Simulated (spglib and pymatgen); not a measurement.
```cif
data_Cl24K4Sb4
_chemical_formula_sum 'K4 Sb4 Cl24'
_space_group_name_H-M_alt 'C2/c'
_space_group_IT_number 15
_space_group_name_Hall '-C 2yc'
_cell_length_a 12.03162
_cell_length_b 6.34467
_cell_length_c 11.94722
_cell_angle_alpha 90.000
_cell_angle_beta 100.078
_cell_angle_gamma 90.000
loop_
_atom_site_label
_atom_site_type_symbol
_atom_site_symmetry_multiplicity
_atom_site_Wyckoff_symbol
_atom_site_fract_x
_atom_site_fract_y
_atom_site_fract_z
_atom_site_occupancy
K1 K 4 e 0.00000 0.08231 0.25000 1
Sb1 Sb 4 c 0.25000 0.25000 0.00000 1
Cl1 Cl 8 f 0.41969 0.11287 0.11164 1
Cl2 Cl 8 f 0.20308 0.40934 0.16671 1
Cl3 Cl 8 f 0.14752 0.05957 0.53374 1
```

Task: Decompose the zone-centre vibrations into irreducible representations and say which are IR or Raman active.

Result: Point group 2/m, 16 atoms in the primitive cell, 48 modes. Γ = 10Ag + 11Bg + 13Au + 14Bu. Acoustic: Au + 2Bu. IR active: 12Au + 12Bu. Raman active: 10Ag + 11Bg. Silent: none. (Labels as in phonopy's character tables, standard setting.)

The structure is the DFT-relaxed one (GGA, GGA+U or r2SCAN) of Materials Project entry mp-1211377. (spglib and pymatgen; tolerance 0.01 Å.)
